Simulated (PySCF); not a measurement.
Gas-phase reaction: GaCl₂NH₂ + 2 H → GaH + NH₃ + Cl₂

Computed with PySCF and rigid-rotor harmonic-oscillator thermochemistry at 1 bar. † marks an energy on the PBE0/def2-TZVP geometry and frequencies; other levels use their own. MP2 and CCSD(T) freeze the core. 6-31G* has spherical d functions here. Open shells (unrestricted): H (multiplicity 2); the rest are closed-shell singlets. B3LYP is the form with VWN-RPA correlation. Ga: all electrons, no relativistic terms. GaCl₂NH₂, GaH: computed as isolated molecules; such fragments, hydroxides, amides, oligomers or adducts are transient or little studied in the gas. MP2 isn't extrapolated to the basis-set limit; its ΔH°(298 K) is 197.7 kJ in def2-SVP and 155.0 kJ in def2-TZVPP. CCSD(T) isn't extrapolated to the basis-set limit; its ΔH°(298 K) is 131.1 kJ in def2-SVP and 96.2 kJ in def2-TZVPP. The harmonic model lacks anharmonicity and excited electronic states, which grow with temperature; levels with a mode under 35 cm⁻¹ are left out. Soft modes under 120 cm⁻¹ make the harmonic entropy rough for GaCl₂NH₂. Warning, point group unlike the PBE0 one: GaCl₂NH₂ (B3LYP/6-31G*, PBE/def2-SVP).

```csv
level,"ΔE electronic, kJ","ΔH°(298 K), kJ","ΔS°(298 K), J/K","ΔG°(2000 K), kJ"
B3LYP/6-31G*,21,47,43,29
BLYP/def2-TZVP†,-15,11,37,7
CCSD(T)/def2-SVP†,105,131,37,126
M06-2X/def2-TZVP†,86,112,37,107
MP2/def2-SVP†,171,198,37,193
MP2/def2-TZVPP†,129,155,37,150
PBE/def2-SVP,78,103,41,89
PBE0/def2-SVP†,104,131,37,126
r2SCAN/def2-TZVP†,83,109,37,105
ωB97X-V/def2-TZVP†,71,97,37,92
```
ΔH° is lowest at BLYP/def2-TZVP† and highest at MP2/def2-SVP†. No reference value is set beside these.
